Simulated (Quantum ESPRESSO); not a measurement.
# AlN/SiC(110) interfaces, stepped through the in-plane cubic lattice constant, part 9 of 10

What law, if any, do the results for AlN/SiC(110) interfaces follow against the in-plane cubic lattice constant?

Quantum ESPRESSO 7.5; plane-wave DFT, PBE, GBRV ultrasoft pseudopotentials.

So far. Step 19 (Relaxing cell and ions, 4.554 Å):  The last row is no step: it is a fresh SCF in the final cell with a new plane-wave basis, -0 meV from the row before.

The structure was built from a prototype and need not be the compound's stable phase.

## Step 23: Variable-cell relaxation, 4.59 Å

System of this step: AlN, held at a = 4.59 Å in the (110) plane. Symmetry: Imm2, No. 44, orthorhombic system. The conventional cell has a = 3.037 Å, b = 3.246 Å, c = 4.590 Å, α = 90.00°, β = 90.00°, γ = 90.00°. Nearest to Al lie 4 N at 1.90 to 1.99 Å. N has 4 Al at 1.90 to 1.99 Å nearest. Farther neighbours and most contacts between anions are not listed.

The input, m7.first.relax.in:

```
&control
  prefix = 'm7.first.relax'
  outdir = './out'
  pseudo_dir = './pseudo'
  nstep = 70
  forc_conv_thr = 0.0004
  calculation = 'vc-relax'
/
&system
  ibrav = 0
  nat = 4
  ntyp = 2
  ecutwfc = 48
  ecutrho = 240
  occupations = 'smearing'
  smearing = 'fd'
  degauss = 0.002
/
&electrons
  conv_thr = 1e-09
  mixing_beta = 0.4
  electron_maxstep = 120
/
&ions
/
&cell
  cell_dofree = 'z'
  press_conv_thr = 0.4
/
ATOMIC_SPECIES
  Al  26.9815  al_pbe_v1.uspp.F.UPF
  N   14.0070  n_pbe_v1.2.uspp.F.UPF
CELL_PARAMETERS angstrom
  4.59000000000000 0.00000000000000 0.00000000000000
  0.00000000000000 3.24562012564625 0.00000000000000
  0.00000000000000 0.00000000000000 3.03725131357976
ATOMIC_POSITIONS crystal
  Al  0.000000000000 0.000000000000 0.000000000000
  N   0.250000000000 0.500000000000 0.000000000000
  Al  0.500000000000 0.500000000000 0.500000000000
  N   0.750000000000 0.000000000000 0.500000000000
K_POINTS automatic
  3 4 4 0 0 0
```

Run with:

```bash
> OMP_NUM_THREADS=1 mpirun -n 4 pw.x -nk 2 -in m7.first.relax.in > m7.first.relax.out
```

What it wrote:

```text
[banner, memory and clock lines left out]
Program PWSCF v.7.5 starts
[...]
Message from routine setup:
[...]
number of electrons       =        16.00
     number of Kohn-Sham states=           12
     kinetic-energy cutoff     =      48.0000  Ry
     charge density cutoff     =     240.0000  Ry
[...]
number of k points=    18  Fermi-Dirac smearing, width (Ry)=  0.0020
[...]
Dense  grid:    19177 G-vectors     FFT dimensions: (  45,  32,  30)
[...]
Starting wfcs are   16 randomized atomic wfcs
[...]
estimated scf accuracy    <       1.19733496 Ry
[...]
estimated scf accuracy    <       0.04211793 Ry
[...]
estimated scf accuracy    <       0.01244278 Ry
[...]
estimated scf accuracy    <       0.00255979 Ry
[...]
estimated scf accuracy    <       0.00003943 Ry
[...]
estimated scf accuracy    <       0.00003461 Ry
[...]
estimated scf accuracy    <       0.00000182 Ry
[...]
estimated scf accuracy    <       0.00000044 Ry
[...]
estimated scf accuracy    <          2.0E-09 Ry
[...]
the Fermi energy is     7.5296 ev
!    total energy              =     -54.07812161 Ry
     estimated scf accuracy    <          2.8E-10 Ry
     smearing contrib. (-TS)   =       0.00000000 Ry
     internal energy E=F+TS    =     -54.07812161 Ry
[...]
one-electron contribution =      -3.75718512 Ry
     hartree contribution      =      11.67211973 Ry
     xc contribution           =     -19.60157878 Ry
     ewald contribution        =     -42.39147745 Ry
     convergence has been achieved in  10 iterations
[...]
Total force =     0.026698     Total SCF correction =     0.000015
[...]
estimated scf accuracy    <       0.00020639 Ry
[...]
estimated scf accuracy    <       0.00003708 Ry
[...]
estimated scf accuracy    <       0.00000163 Ry
[...]
estimated scf accuracy    <       0.00000028 Ry
[...]
estimated scf accuracy    <          5.8E-09 Ry
[...]
estimated scf accuracy    <          1.4E-09 Ry
[...]
the Fermi energy is     7.4879 ev
!    total energy              =     -54.07917120 Ry
     estimated scf accuracy    <          7.6E-11 Ry
     smearing contrib. (-TS)   =       0.00000000 Ry
     internal energy E=F+TS    =     -54.07917120 Ry
[...]
one-electron contribution =      -3.91461578 Ry
     hartree contribution      =      11.69274310 Ry
     xc contribution           =     -19.57539683 Ry
     ewald contribution        =     -42.28190168 Ry
     convergence has been achieved in   7 iterations
[...]
Total force =     0.008471     Total SCF correction =     0.000017
[...]
estimated scf accuracy    <       0.00002056 Ry
[...]
estimated scf accuracy    <       0.00000437 Ry
[...]
estimated scf accuracy    <       0.00000014 Ry
[...]
estimated scf accuracy    <       0.00000003 Ry
[...]
estimated scf accuracy    <          3.0E-09 Ry
[...]
estimated scf accuracy    <          1.4E-10 Ry
[...]
the Fermi energy is     7.4805 ev
!    total energy              =     -54.07924338 Ry
     estimated scf accuracy    <          2.7E-11 Ry
     smearing contrib. (-TS)   =       0.00000000 Ry
     internal energy E=F+TS    =     -54.07924338 Ry
[...]
one-electron contribution =      -3.94481472 Ry
     hartree contribution      =      11.69600975 Ry
     xc contribution           =     -19.56971151 Ry
     ewald contribution        =     -42.26072690 Ry
     convergence has been achieved in   7 iterations
[...]
Total force =     0.002250     Total SCF correction =     0.000005
[...]
estimated scf accuracy    <       0.00000120 Ry
[...]
estimated scf accuracy    <       0.00000023 Ry
[...]
estimated scf accuracy    <          8.2E-09 Ry
[...]
estimated scf accuracy    <          2.9E-09 Ry
[...]
estimated scf accuracy    <          5.9E-11 Ry
[...]
the Fermi energy is     7.4823 ev
!    total energy              =     -54.07924930 Ry
     estimated scf accuracy    <          3.4E-12 Ry
     smearing contrib. (-TS)   =       0.00000000 Ry
     internal energy E=F+TS    =     -54.07924930 Ry
[...]
one-electron contribution =      -3.93899058 Ry
     hartree contribution      =      11.69443218 Ry
     xc contribution           =     -19.56994997 Ry
     ewald contribution        =     -42.26474094 Ry
     convergence has been achieved in   6 iterations
[...]
Total force =     0.000703     Total SCF correction =     0.000002
[...]
estimated scf accuracy    <       0.00000037 Ry
[...]
estimated scf accuracy    <       0.00000008 Ry
[...]
estimated scf accuracy    <          3.7E-09 Ry
[...]
estimated scf accuracy    <          1.0E-09 Ry
[...]
estimated scf accuracy    <          1.4E-11 Ry
[...]
the Fermi energy is     7.4852 ev
!    total energy              =     -54.07925122 Ry
     estimated scf accuracy    <          2.0E-12 Ry
     smearing contrib. (-TS)   =       0.00000000 Ry
     internal energy E=F+TS    =     -54.07925122 Ry
[...]
one-electron contribution =      -3.92853793 Ry
     hartree contribution      =      11.69224892 Ry
     xc contribution           =     -19.57097800 Ry
     ewald contribution        =     -42.27198420 Ry
     convergence has been achieved in   6 iterations
[...]
Total force =     0.000069     Total SCF correction =     0.000000
[...]
estimated scf accuracy    <          9.0E-09 Ry
[...]
estimated scf accuracy    <          1.9E-09 Ry
[...]
estimated scf accuracy    <          2.9E-10 Ry
[...]
the Fermi energy is     7.4859 ev
!    total energy              =     -54.07925131 Ry
     estimated scf accuracy    <          8.0E-12 Ry
     smearing contrib. (-TS)   =       0.00000000 Ry
     internal energy E=F+TS    =     -54.07925131 Ry
[...]
one-electron contribution =      -3.92585212 Ry
     hartree contribution      =      11.69176732 Ry
     xc contribution           =     -19.57131293 Ry
     ewald contribution        =     -42.27385358 Ry
     convergence has been achieved in   4 iterations
[...]
Total force =     0.000037     Total SCF correction =     0.000005
[...]
number of electrons       =        16.00
     number of Kohn-Sham states=           12
     kinetic-energy cutoff     =      48.0000  Ry
     charge density cutoff     =     240.0000  Ry
[...]
number of k points=    18  Fermi-Dirac smearing, width (Ry)=  0.0020
[...]
Dense  grid:    19349 G-vectors     FFT dimensions: (  45,  32,  30)
[...]
Starting wfcs are   16 randomized atomic wfcs
[...]
estimated scf accuracy    <       1.17458010 Ry
[...]
estimated scf accuracy    <       0.04063307 Ry
[...]
estimated scf accuracy    <       0.01220885 Ry
[...]
estimated scf accuracy    <       0.00256904 Ry
[...]
estimated scf accuracy    <       0.00004789 Ry
[...]
estimated scf accuracy    <       0.00004998 Ry
[...]
estimated scf accuracy    <       0.00000503 Ry
[...]
estimated scf accuracy    <       0.00000051 Ry
[...]
estimated scf accuracy    <          4.9E-09 Ry
[...]
estimated scf accuracy    <          9.1E-10 Ry
[...]
estimated scf accuracy    <          2.0E-09 Ry
[...]
estimated scf accuracy    <          2.4E-11 Ry
[...]
the Fermi energy is     8.4194 ev
!    total energy              =     -54.07926809 Ry
     estimated scf accuracy    <          6.5E-13 Ry
     smearing contrib. (-TS)   =      -0.00000000 Ry
     internal energy E=F+TS    =     -54.07926809 Ry
[...]
one-electron contribution =      -3.92588578 Ry
     hartree contribution      =      11.69178821 Ry
     xc contribution           =     -19.57131694 Ry
     ewald contribution        =     -42.27385358 Ry
     convergence has been achieved in  13 iterations
[...]
Total force =     0.000038     Total SCF correction =     0.000001
[...]
```

Elapsed: 20 s, on 4 MPI ranks of Intel Xeon at 2.70GHz, shared host; peak memory 0.25 GiB.

The steps of the relaxation:

```csv
step,energy less that of the first step (eV),largest force (eV/Å),volume (Å³)
1,0.0000,0.3433,45.25
2,-0.0143,0.1089,45.66
3,-0.0153,0.0289,45.75
4,-0.0153,0.0090,45.74
5,-0.0154,0.0009,45.72
6,-0.0154,0.0005,45.71
7,-0.0156,0.0005,45.71
```

```csv
cell as run,before,after,change
a (Å),4.590,4.590,+0.0 %
b (Å),3.246,3.246,+0.0 %
c (Å),3.037,3.068,+1.0 %
volume (Å³/atom),11.31,11.43,+1.0 %
```

The atoms that moved most (Å, as changes of fractional coordinates times the final cell):

```csv
atom,dx,dy,dz,length
N2,-0.012,0.000,0.000,0.012
Al3,0.012,0.000,0.000,0.012
Al1,0.012,0.000,0.000,0.012
N4,-0.012,0.000,0.000,0.012
```

The relaxed structure:

```xyz
4
Lattice="4.5900 0.0000 0.0000 0.0000 3.2456 0.0000 0.0000 0.0000 3.0684" Properties=species:S:1:pos:R:3 pbc="T T T"
Al    0.0115    0.0000    0.0000
N     1.1360    1.6228    0.0000
Al    2.3065    1.6228    1.5342
N     3.4310    0.0000    1.5342
```

 The last row is no step: it is a fresh SCF in the final cell with a new plane-wave basis, -0 meV from the row before.

Numbers from this step:

| Quantity | Value |
| --- | --- |
| free energy | -735.7859 eV |
| Fermi energy | 8.419 eV |

## Step 24: Self-consistent run, 4.59 Å

The input, m7.first.bulk.in:

```
&control
  prefix = 'm7.first.bulk'
  outdir = './out'
  pseudo_dir = './pseudo'
  calculation = 'scf'
  tprnfor = .true.
/
&system
  ibrav = 0
  nat = 4
  ntyp = 2
  ecutwfc = 40
  ecutrho = 200
  occupations = 'smearing'
  smearing = 'fd'
  degauss = 0.002
  nbnd = 12
/
&electrons
  conv_thr = 1e-09
  mixing_beta = 0.4
  electron_maxstep = 120
/
ATOMIC_SPECIES
  Al  26.9815  al_pbe_v1.uspp.F.UPF
  N   14.0070  n_pbe_v1.2.uspp.F.UPF
CELL_PARAMETERS angstrom
  4.59000000000000 0.00000000000000 0.00000000000000
  0.00000000000000 3.24562012600000 0.00000000000000
  0.00000000000000 0.00000000000000 3.06843486800000
ATOMIC_POSITIONS crystal
  Al  0.002508457400 0.000000000000 0.000000000000
  N   0.247491431300 0.500000000000 0.000000000000
  Al  0.502508528700 0.500000000000 0.500000000000
  N   0.747491582600 0.000000000000 0.500000000000
K_POINTS automatic
  6 8 8 0 0 0
```

Run with:

```bash
> OMP_NUM_THREADS=1 mpirun -n 4 pw.x -nk 4 -in m7.first.bulk.in > m7.first.bulk.out
```

What it wrote:

```text
[banner, memory and clock lines left out]
Program PWSCF v.7.5 starts
[...]
Message from routine setup:
[...]
number of electrons       =        16.00
     number of Kohn-Sham states=           12
     kinetic-energy cutoff     =      40.0000  Ry
     charge density cutoff     =     200.0000  Ry
[...]
number of k points=   100  Fermi-Dirac smearing, width (Ry)=  0.0020
[...]
Dense  grid:    14731 G-vectors     FFT dimensions: (  40,  27,  27)
[...]
Starting wfcs are   16 randomized atomic wfcs
[...]
estimated scf accuracy    <       1.18410599 Ry
[...]
estimated scf accuracy    <       0.04431650 Ry
[...]
estimated scf accuracy    <       0.01235044 Ry
[...]
estimated scf accuracy    <       0.00262085 Ry
[...]
estimated scf accuracy    <       0.00004893 Ry
[...]
estimated scf accuracy    <       0.00002729 Ry
[...]
estimated scf accuracy    <       0.00000507 Ry
[...]
estimated scf accuracy    <       0.00000003 Ry
[...]
estimated scf accuracy    <          8.6E-09 Ry
[...]
the Fermi energy is     8.1313 ev
!    total energy              =     -54.08121487 Ry
     estimated scf accuracy    <          9.6E-10 Ry
     smearing contrib. (-TS)   =       0.00000000 Ry
     internal energy E=F+TS    =     -54.08121487 Ry
[...]
one-electron contribution =      -3.91818237 Ry
     hartree contribution      =      11.67889404 Ry
     xc contribution           =     -19.56807296 Ry
     ewald contribution        =     -42.27385358 Ry
     convergence has been achieved in  10 iterations
[...]
Total force =     0.000435     Total SCF correction =     0.000012
[...]
```

Elapsed: 7.6 s, on 4 MPI ranks; peak memory 0.26 GiB.

Read from the output:

- free energy: -735.8124 eV
- Fermi energy: 8.131 eV
- valence top, on the run's zero: 6.295 eV
- conduction bottom, on the run's zero: 9.254 eV
- gap by band count: 2.959 eV

## Step 25: Variable-cell relaxation, 4.59 Å

System of this step: SiC, held at a = 4.59 Å in the (110) plane. Symmetry: Imm2, No. 44, orthorhombic system. The conventional cell has a = 3.015 Å, b = 3.246 Å, c = 4.590 Å, α = 90.00°, β = 90.00°, γ = 90.00°. Nearest to Si lie 4 C at 1.89 to 1.99 Å. Nearest to C lie 4 Si at 1.89 to 1.99 Å. Farther neighbours are not listed.

The input, m7.relax.in:

```
&control
  prefix = 'm7.relax'
  outdir = './out'
  pseudo_dir = './pseudo'
  nstep = 70
  forc_conv_thr = 0.0004
  calculation = 'vc-relax'
/
&system
  ibrav = 0
  nat = 4
  ntyp = 2
  ecutwfc = 48
  ecutrho = 240
  occupations = 'smearing'
  smearing = 'fd'
  degauss = 0.002
/
&electrons
  conv_thr = 1e-09
  mixing_beta = 0.4
  electron_maxstep = 120
/
&ions
/
&cell
  cell_dofree = 'z'
  press_conv_thr = 0.4
/
ATOMIC_SPECIES
  Si  28.0850  si_pbe_v1.uspp.F.UPF
  C   12.0110  c_pbe_v1.2.uspp.F.UPF
CELL_PARAMETERS angstrom
  4.59000000000000 0.00000000000000 0.00000000000000
  0.00000000000000 3.24562012564625 0.00000000000000
  0.00000000000000 0.00000000000000 3.01453197270024
ATOMIC_POSITIONS crystal
  Si  0.000000000000 0.000000000000 0.000000000000
  C   0.250000000000 0.500000000000 0.000000000000
  Si  0.500000000000 0.500000000000 0.500000000000
  C   0.750000000000 0.000000000000 0.500000000000
K_POINTS automatic
  3 4 4 0 0 0
```

Run with:

```bash
> OMP_NUM_THREADS=1 mpirun -n 4 pw.x -nk 2 -in m7.relax.in > m7.relax.out
```

What it wrote:

```text
[banner, memory and clock lines left out]
Program PWSCF v.7.5 starts
[...]
Message from routine setup:
[...]
number of electrons       =        16.00
     number of Kohn-Sham states=           12
     kinetic-energy cutoff     =      48.0000  Ry
     charge density cutoff     =     240.0000  Ry
[...]
number of k points=    18  Fermi-Dirac smearing, width (Ry)=  0.0020
[...]
Dense  grid:    19005 G-vectors     FFT dimensions: (  45,  32,  30)
[...]
Starting wfcs are   16 randomized atomic wfcs
[...]
estimated scf accuracy    <       0.82234187 Ry
[...]
estimated scf accuracy    <       0.02761250 Ry
[...]
estimated scf accuracy    <       0.00924738 Ry
[...]
estimated scf accuracy    <       0.00072586 Ry
[...]
estimated scf accuracy    <       0.00014984 Ry
[...]
estimated scf accuracy    <       0.00007765 Ry
[...]
estimated scf accuracy    <       0.00000159 Ry
[...]
estimated scf accuracy    <       0.00000005 Ry
[...]
estimated scf accuracy    <       0.00000001 Ry
[...]
estimated scf accuracy    <       0.00000002 Ry
[...]
the Fermi energy is     9.2974 ev
!    total energy              =     -42.20425755 Ry
     estimated scf accuracy    <          3.7E-10 Ry
     smearing contrib. (-TS)   =      -0.00000000 Ry
     internal energy E=F+TS    =     -42.20425755 Ry
[...]
one-electron contribution =       9.67147959 Ry
     hartree contribution      =       4.83632130 Ry
     xc contribution           =     -16.00829137 Ry
     ewald contribution        =     -40.70376707 Ry
     convergence has been achieved in  11 iterations
[...]
Total force =     0.022869     Total SCF correction =     0.000007
[...]
estimated scf accuracy    <       0.00042415 Ry
[...]
estimated scf accuracy    <       0.00006375 Ry
[...]
estimated scf accuracy    <       0.00000432 Ry
[...]
estimated scf accuracy    <       0.00000032 Ry
[...]
estimated scf accuracy    <       0.00000004 Ry
[...]
estimated scf accuracy    <          2.3E-09 Ry
[...]
the Fermi energy is     9.1170 ev
!    total energy              =     -42.20615314 Ry
     estimated scf accuracy    <          1.2E-10 Ry
     smearing contrib. (-TS)   =      -0.00000000 Ry
     internal energy E=F+TS    =     -42.20615314 Ry
[...]
one-electron contribution =       9.42622765 Ry
     hartree contribution      =       4.84272884 Ry
     xc contribution           =     -15.95994807 Ry
     ewald contribution        =     -40.51516157 Ry
     convergence has been achieved in   7 iterations
[...]
Total force =     0.000481     Total SCF correction =     0.000011
[...]
estimated scf accuracy    <       0.00000288 Ry
[...]
estimated scf accuracy    <       0.00000043 Ry
[...]
estimated scf accuracy    <       0.00000004 Ry
[...]
estimated scf accuracy    <          2.0E-09 Ry
[...]
estimated scf accuracy    <          3.0E-10 Ry
[...]
estimated scf accuracy    <          1.8E-11 Ry
[...]
the Fermi energy is     9.0935 ev
!    total energy              =     -42.20617021 Ry
     estimated scf accuracy    <          2.1E-12 Ry
     smearing contrib. (-TS)   =      -0.00000000 Ry
     internal energy E=F+TS    =     -42.20617021 Ry
[...]
one-electron contribution =       9.39870138 Ry
     hartree contribution      =       4.84437614 Ry
     xc contribution           =     -15.95516537 Ry
     ewald contribution        =     -40.49408237 Ry
     convergence has been achieved in   7 iterations
[...]
Total force =     0.000525     Total SCF correction =     0.000001
[...]
estimated scf accuracy    <       0.00000004 Ry
[...]
estimated scf accuracy    <          7.0E-09 Ry
[...]
estimated scf accuracy    <          9.3E-10 Ry
[...]
estimated scf accuracy    <          3.6E-11 Ry
[...]
the Fermi energy is     9.0887 ev
!    total energy              =     -42.20617071 Ry
     estimated scf accuracy    <          4.8E-12 Ry
     smearing contrib. (-TS)   =      -0.00000000 Ry
     internal energy E=F+TS    =     -42.20617071 Ry
[...]
one-electron contribution =       9.39430188 Ry
     hartree contribution      =       4.84481323 Ry
     xc contribution           =     -15.95453115 Ry
     ewald contribution        =     -40.49075467 Ry
     convergence has been achieved in   5 iterations
[...]
Total force =     0.000263     Total SCF correction =     0.000001
[...]
number of electrons       =        16.00
     number of Kohn-Sham states=           12
     kinetic-energy cutoff     =      48.0000  Ry
     charge density cutoff     =     240.0000  Ry
[...]
number of k points=    18  Fermi-Dirac smearing, width (Ry)=  0.0020
[...]
Dense  grid:    19349 G-vectors     FFT dimensions: (  45,  32,  30)
[...]
Starting wfcs are   16 randomized atomic wfcs
[...]
estimated scf accuracy    <       0.80707951 Ry
[...]
estimated scf accuracy    <       0.02606387 Ry
[...]
estimated scf accuracy    <       0.00923098 Ry
[...]
estimated scf accuracy    <       0.00082480 Ry
[...]
estimated scf accuracy    <       0.00016150 Ry
[...]
estimated scf accuracy    <       0.00004050 Ry
[...]
estimated scf accuracy    <       0.00000471 Ry
[...]
estimated scf accuracy    <       0.00000021 Ry
[...]
estimated scf accuracy    <          3.9E-09 Ry
[...]
estimated scf accuracy    <          4.2E-09 Ry
[...]
estimated scf accuracy    <          3.5E-10 Ry
[...]
estimated scf accuracy    <          6.0E-11 Ry
[...]
the Fermi energy is     9.0886 ev
!    total energy              =     -42.20619065 Ry
     estimated scf accuracy    <          4.9E-12 Ry
     smearing contrib. (-TS)   =      -0.00000000 Ry
     internal energy E=F+TS    =     -42.20619065 Ry
[...]
one-electron contribution =       9.39427370 Ry
     hartree contribution      =       4.84482814 Ry
     xc contribution           =     -15.95453782 Ry
     ewald contribution        =     -40.49075467 Ry
     convergence has been achieved in  13 iterations
[...]
Total force =     0.000264     Total SCF correction =     0.000000
[...]
```

Elapsed: 16 s, on 4 MPI ranks; peak memory 0.3 GiB; 62 s of CPU time.

Step by step:

```csv
step,energy less that of the first step (eV),largest force (eV/Å),volume (Å³)
1,0.0000,0.2941,44.91
2,-0.0258,0.0062,45.62
3,-0.0260,0.0068,45.69
4,-0.0260,0.0034,45.71
5,-0.0263,0.0034,45.71
```

```csv
cell as run,before,after,change
a (Å),4.590,4.590,+0.0 %
b (Å),3.246,3.246,+0.0 %
c (Å),3.015,3.068,+1.8 %
volume (Å³/atom),11.23,11.43,+1.8 %
```

Final coordinates:

```xyz
4
Lattice="4.5900 0.0000 0.0000 0.0000 3.2456 0.0000 0.0000 0.0000 3.0680" Properties=species:S:1:pos:R:3 pbc="T T T"
Si    0.0060    0.0000    0.0000
C     1.1415    1.6228    0.0000
Si    2.3010    1.6228    1.5340
C     3.4365    0.0000    1.5340
```

 The last row is no step: it is a fresh SCF in the final cell with a new plane-wave basis, -0 meV from the row before.

This step gave:

| Quantity | Value |
| --- | --- |
| free energy | -574.2445 eV |
| Fermi energy | 9.089 eV |

[end of part 9 of 10]

[Logs are printed without paths, hosts, clocks, repeated set-up lines and the standing remarks that a program may print on its own settings, such as how far it seeks lower states.]

[Hosts, paths, dates, database ids (printed as entryN), source tags and the programs' standing remarks are cut or masked in the printed files.]

[Maps of the electrostatic potential energy from the unnamed code leave out the sawtooth potential of an applied field or a dipole correction, so their vacuum need not be flat; planar profiles and work functions include it.]
